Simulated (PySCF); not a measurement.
Gas-phase reaction: C₄H₈ (isobutene) + 2 C₂H₂ (acetylene) → 4 C₂H₃ (vinyl)

Energies from PySCF (xtb for GFN2), thermal terms from the rigid-rotor harmonic-oscillator model, ideal gas at 1 bar. 'Table' is the NASA 1993 thermochemical table (part measured, part estimated). † marks an energy on the PBE0/def2-TZVP geometry and frequencies; other levels use their own. 6-31G* has spherical d functions here. Open shells (unrestricted): C₂H₃ (vinyl) (multiplicity 2); the rest are closed-shell singlets. GFN2 has no spin-polarisation term. B3LYP is the form with VWN-RPA correlation. For this reaction the table lies outside the span of B3LYP, M06-2X, PBE0, r2SCAN, ωB97M-V, ωB97X-V in their largest bases here; which side is off was not settled. The table's entry may be an old estimate for C₂H₃ (vinyl) (not checked at source).

```tsv
level	ΔH°(298 K), kJ
table	759.7
B3LYP/6-31G*	686.1
B3LYP/def2-TZVP†	[?]
GFN2-xTB	947.7
M06-2X/def2-TZVP†	736.4
PBE/def2-SVP	696.7
PBE/def2-TZVP†	[?]
PBE0/def2-SVP†	[?]
r2SCAN/def2-TZVP†	[?]
LDA/def2-TZVP†	800.1
ωB97M-V/def2-TZVP†	742.4
ωB97X-V/def2-TZVP†	731.7
```

**Question.** Fill in the missing entries.

**Answer.** 
- B3LYP/def2-TZVP†, ΔH°(298 K), kJ: 678.8
- PBE/def2-TZVP†, ΔH°(298 K), kJ: 689.9
- PBE0/def2-SVP†, ΔH°(298 K), kJ: 689.9
- r2SCAN/def2-TZVP†, ΔH°(298 K), kJ: 649.1
